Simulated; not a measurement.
**Functionals side by side, with their cost (level): KLaZr₂O₆ (P1, 10 atoms in the cell)**

Cell: a = 5.9230 Å, b = 5.9230 Å, c = 5.9230 Å, α = 60.00°, β = 60.00°, γ = 60.00°.

Program: an electronic-structure code, default PAW files made with PBE; each row names its functional.

Base settings: basis.ecutwfc = 420 eV; kpoints.mp_grid.grid = 2 2 2; hamiltonian.xc = pbe0; hamiltonian.pseudopotentials = {kind: paw} (the program's default PAW files); scf.occupations.method = fixed.

Differences are taken from PBE0, a reference of convenience: it is no measurement, and no ranking of the functionals follows.

Core times come from one kind of shared machine and are given to one figure; runs under 30 s give none.

The starting cell comes from a database of computed structures (which also holds hypothetical and non-ambient phases and stackings), without a prior relaxation at this level. Its atoms were displaced at random from the sites of space group no. 225. In the base run, with a pressure of about -6 GPa the cell is away from its equilibrium volume at this level. The program's pressure includes its estimate of the finite-basis (Pulay) stress.

| level | gap on the mesh less reference (eV) | pressure less reference (GPa) | largest difference in the force on any atom (eV/Å) | core time / reference (rough) |
|---|---|---|---|---|
| PBEsol | -2.560 | -0.48 | 0.083 | – |
| HSE06 | -0.760 | 0.03 | 0.005 | 1 |
| PBE0 | 0.000 | 0.00 | 0.000 | 1 |

Keys are those of the program.
